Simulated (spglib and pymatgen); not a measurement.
Given:

```xyz
4
Lattice="1.9845 1.1457 6.9395 -1.9845 1.1457 6.9395 0.0000 -2.2915 6.9395" Properties=species:S:1:pos:R:3 pbc="T T T"
Y      0.0000     0.0000    20.8104
Ag     0.0000     0.0000     3.0943
S      0.0000     0.0000     5.5338
S      0.0000     0.0000    15.5084
```

Reduce this cell to its standard setting and name the space group.

Trigonal, point group 3m, Pearson symbol hR4; the primitive cell holds 4 atoms. Sites, in one of the equivalent choices of origin:

Space group R3m, hexagonal axes (No. 160); a = b = 3.969 Å, c = 20.818 Å, α = β = 90.00°, γ = 120.00°

```tsv
atom	site	symmetry	x	y	z
Y	3a	3m	0.0000	0.0000	0.0004
Ag	3a	3m	0.0000	0.0000	0.8514
S	3a	3m	0.0000	0.0000	0.7342
S	3a	3m	0.0000	0.0000	0.2551
```

Coordinates from mp-1096795 of the Materials Project (computed, not measured). Worked out with spglib and pymatgen to 0.01 Å.
